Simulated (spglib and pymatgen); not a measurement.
Film: CePt2Au3, Imm2 (No. 44), a = 5.4546 Å, b = 5.5126 Å, c = 7.6640 Å, α = β = γ = 90.00°.

Substrate: ZnO, P6₃mc (No. 186), a = b = 3.2373 Å, c = 5.2221 Å, α = β = 90.00°, γ = 120.00°; face (110).

Task: How well do low-index faces of CePt2Au3 match ZnO (110)? Give a small common cell within about 3 % in length and 1 % in angle.

Result: This is not unique; one that fits is lattice matching after Zur and McGill, cells up to 250 Å², about 3 % in length and 1 % in angle, strain as put on the film; geometry alone, chemistry at the interface ignored.

| film face | film meshes | substrate meshes | area (Å²) | side 1 (Å) | side 2 (Å) | angle (°) | strain 1 (%) | strain 2 (%) |
|---|---|---|---|---|---|---|---|---|
| (100) | 2 | 3 | 87.8 | 5.61 | 15.67 | 90.0 | +1.7 | +2.2 |
| (010) | 2 | 3 | 87.8 | 5.61 | 15.67 | 90.0 | +2.8 | +2.2 |
| (001) | none | – | – | – | – | – | – | – |
| (110) | none | – | – | – | – | – | – | – |

ZnO: The structure is the DFT-relaxed one (GGA, GGA+U or r2SCAN) of Materials Project entry mp-2133.

Structure: Materials Project mp-1226653, relaxed with DFT. Analysis: spglib and pymatgen, 0.01 Å.
